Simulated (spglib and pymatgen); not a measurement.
GdCo$_{9}$Si$_{4}$ structure problem

A powder of GdCo9Si4 is tetragonal.

Simulated powder pattern, Cu Kα1, λ = 1.54056 Å (kinematic, ideal powder, no thermal factors, no anomalous dispersion; the 18 strongest lines at most, above 1 %, up to 2θ = 90°):

```csv
2θ (°),I/Imax (%)
23.05,11
26.98,11
27.88,11
31.23,16
35.39,22
36.48,22
36.83,17
39.17,25
40.17,100
47.64,30
48.77,31
49.34,18
50.65,11
53.07,13
57.60,12
62.88,9.4
71.65,8.2
86.75,11
```

Assign Miller indices and find the cell.

Centring I, a = 7.7104 Å, b = 7.7104 Å, c = 11.4480 Å, α = 90.00°, β = 90.00°, γ = 90.00°. Lines: 23.05° (200), 26.98° (211), 27.88° (202), 31.23° (004), 35.39° (114), 36.48° (222), 36.83° (310), 39.17° (204), 40.17° (312), 47.64° (215), 48.77° (323), 49.34° (411), 50.65° (116), 53.07° (420), 57.60° (404), 62.88° (424), 71.65° (336), 86.75° (624). The structure behind the pattern has space group I4/mcm (No. 140); the lines alone need not fix it.

Coordinates from mp-1193590 of the Materials Project (computed, not measured). Worked out with spglib and pymatgen to 0.01 Å.
